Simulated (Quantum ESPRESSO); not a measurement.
# Quadrupole interaction in Cs2RbAsF6 (changed cell)

```
CELL_PARAMETERS angstrom
      0.00000     4.84292     4.69908
      4.84292     0.00000     4.69908
      4.84292     4.84292     0.00000
ATOMIC_POSITIONS crystal
  Cs 0.75000 0.75000 0.75000
  Cs 0.25000 0.25000 0.25000
  Rb 0.50000 0.50000 0.50000
  As 0.00000 0.00000 0.00000
  F  0.78402 0.21598 0.21598
  F  0.21598 0.78402 0.78402
  F  0.21598 0.78402 0.21598
  F  0.78402 0.21598 0.78402
  F  0.21888 0.21888 0.78112
  F  0.78112 0.78112 0.21888
```
The cell was made here from a computed Materials Project entry: strained by -2 % along the cube axis and by +1 % across it, atoms relaxed (PBE without dispersion, pw.x of a modified build of Quantum ESPRESSO, symmetry kept). The parent is Cs2RbAsF6 in Fm-3m; whether this form has been observed was not checked. Stability against distortions was not tested.

Convention: |Vzz| is the largest principal value, η_Q = (Vxx − Vyy)/Vzz, |C_Q| = |eQVzz/h|. Cores are frozen. Against all-electron runs on small test molecules, this scheme's |Vzz| missed by −8 % on As, −6 to +4 % (−29 % in KF) on F. Rb had no test against all-electron runs. The structure is static (0 K, no zero-point motion).

Quadrupole moments taken as inputs (sizes, barn, from the tables of PySCF and pymatgen): ¹³³Cs 0.00343, ⁸⁵Rb 0.276, ⁷⁵As 0.314.

Problem. What do the calculations give at each independent site (field gradients by a PBE PAW density (pw.x of Quantum ESPRESSO, JTH datasets) with the all-electron reconstruction of Petrilli and co-workers, 22.5 Ha, k-mesh 4×4×4 through Γ)?

Solution. 
| site | site symmetry | Vzz (10²¹ V/m²) | η_Q | ∣C_Q∣ (MHz) |
|---|---|---|---|---|
| Cs (atoms 1, 2) | -4m2 | under 0.2 | – | under 0.016 (¹³³Cs) |
| Rb (atom 3) | 4/mmm | -2.44 | 0.00 | 16.3 (⁸⁵Rb) |
| As (atom 4) | 4/mmm | -1.16 | 0.00 | 8.77 (⁷⁵As) |
| F1 (atoms 5, 6, 7, 8) | m2m | 7.13 | 0.04 | – |
| F2 (atoms 9, 10) | 4mm | 6.82 | 0.00 | – |
